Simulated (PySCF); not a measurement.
Gas-phase reaction: 2 SiCl2 + 4 NH2 → 2 SiH2ClNH2 + N2 + 2 Cl

Computed with PySCF (xtb for GFN2) and rigid-rotor harmonic-oscillator thermochemistry at 1 bar. † marks an energy on the PBE0/def2-TZVP geometry and frequencies; other levels use their own. 6-31G* has spherical d functions here. Open shells (unrestricted): NH2 (multiplicity 2), Cl (multiplicity 2, electronic degeneracy 6); the rest are closed-shell singlets. GFN2 has no spin-polarisation term. Spin-orbit splitting is ignored; it lowers the true energy and changes the entropy of Cl. B3LYP is the form with VWN-RPA correlation. SiH2ClNH2: computed as isolated molecules; such fragments, hydroxides, amides, oligomers or adducts are transient or little studied in the gas. The harmonic model lacks anharmonicity and excited electronic states, which grow with temperature; levels with a mode under 35 cm⁻¹ are left out. Internal rotation in SiH2ClNH2 is treated as a harmonic vibration of one conformer, which makes the entropy rough.

| level | ΔE electronic, kJ | ΔH°(298 K), kJ | ΔS°(298 K), J/K | ΔG°(1600 K), kJ |
|---|---|---|---|---|
| B3LYP/6-31G* | -648 | -622 | -231 | -277 |
| B3LYP/def2-TZVP† | -622 | -599 | -226 | -262 |
| GFN2-xTB | -914 | -893 | -214 | -581 |
| HF/6-31G* | -591 | -566 | -228 | -221 |
| PBE/def2-TZVP† | -605 | -582 | -226 | -245 |
| PBE0/def2-SVP† | -644 | -621 | -226 | -284 |
| r2SCAN/def2-TZVP† | -606 | -584 | -226 | -247 |
ΔH° is lowest at GFN2-xTB and highest at HF/6-31G*. No reference value is set beside these.
